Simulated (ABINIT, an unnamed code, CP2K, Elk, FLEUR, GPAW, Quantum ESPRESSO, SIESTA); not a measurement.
**Code comparison for BaO (Fm-3m, 2 atoms in the cell)**

Self-consistent single point.

```yaml
crystal:
  lattice:
    - [0.00000, 2.77000, 2.77000]
    - [2.77000, 0.00000, 2.77000]
    - [2.77000, 2.77000, 0.00000]
  atoms:
    - { symbol: Ba, position: [0.00000, 0.00000, 0.00000] }
    - { symbol: O, position: [0.50000, 0.50000, 0.50000] }
```

All programs got the same cell, k-point mesh and kind of occupations (in the unnamed code's words: kpoints.mp_grid.grid = 8 8 8; scf.occupations.method = fermi_dirac; scf.occupations.width = 0.01 eV); potentials, basis and cutoffs are each program's usual ones.

```csv
code,model,pressure (GPa),gap on the mesh (eV),k-points,cutoff
unnamed code,"PBE, default PAW files",1.03,2.043,29,default
SIESTA,"GGA PBE, numerical atomic orbitals DZP, PseudoDojo PBE standard norm-conserving potentials (rewritten from UPF to PSML)",2.29,2.719,296,grid 300 Ry
Quantum ESPRESSO,"PBE, GBRV 1.5 ultrasoft (PBE) pseudopotentials",2.11,2.044,29,40 Ry
GPAW,"PBE, GPAW PAW datasets PBE (gpaw-data 1.0.1)",–,2.001,29,900 eV
FLEUR,"PBE, all-electron FLAPW (FLEUR), scalar-relativistic valence",–,2.049,29,Kmax 4.6 1/bohr
ABINIT,"PBE, PAW (JTH v2.0 PBE PAW)",2.51,1.996,29,24 Ha
Elk,"PBE, all-electron FP-LAPW, Elk's shipped species files, default APW+lo basis",–,2.075,29,rgkmax 7
CP2K,"PBE, GPW, DZVP-MOLOPT-SR-GTH basis, GTH-PBE potentials (GTH_POTENTIALS)",3.64,2.178,260,grid 500 Ry
```

A dash marks a value that a program does not give, or that is left out as unsure.

Gaps are read on the mesh.

The spread over the programs that give each value: pressure within 2.61 GPa; gap on the mesh within 0.723 eV.

The starting cell has typed, rounded lattice constants, without a prior relaxation at this level.

Question: Why do the programs differ, and what cannot be compared?

Answer: Differences of this kind can come from the potentials, where these differ, and from what each basis and cutoff leave unconverged. The zero of total energies and Fermi levels follows the potentials and each program's conventions, so they are not compared here. SIESTA and CP2K use small atom-centred bases, whose incompleteness enters pressures, forces and empty levels differently from a plane-wave cutoff. FLEUR and Elk treat all electrons, but the usual bases taken here (sphere radii, linearisation, local orbitals, empty states) were not tested for convergence, so the values are no reference for the others. The unnamed code's pressure is given at a fixed set of plane waves, as the other plane-wave codes print theirs; with its correction for the finite basis it is 1.31 GPa (the shift of 0.28 GPa shows how far the cutoff is from converged). The pressure of GPAW is left out: its cutoff lies under the one at which its stress was checked. The programs reduce the same mesh by symmetry to different extents, which changes the work and not the result. In the pressure, the unnamed code (by 1.08) and CP2K (by 1.54) lie more than 1 GPa from the median of the plane-wave programs. In the gap, SIESTA (by 0.697) and CP2K (by 0.156) lie more than 0.12 eV from the median of the plane-wave programs.

The unnamed code is an electronic-structure program.

Keys are those of the unnamed code.
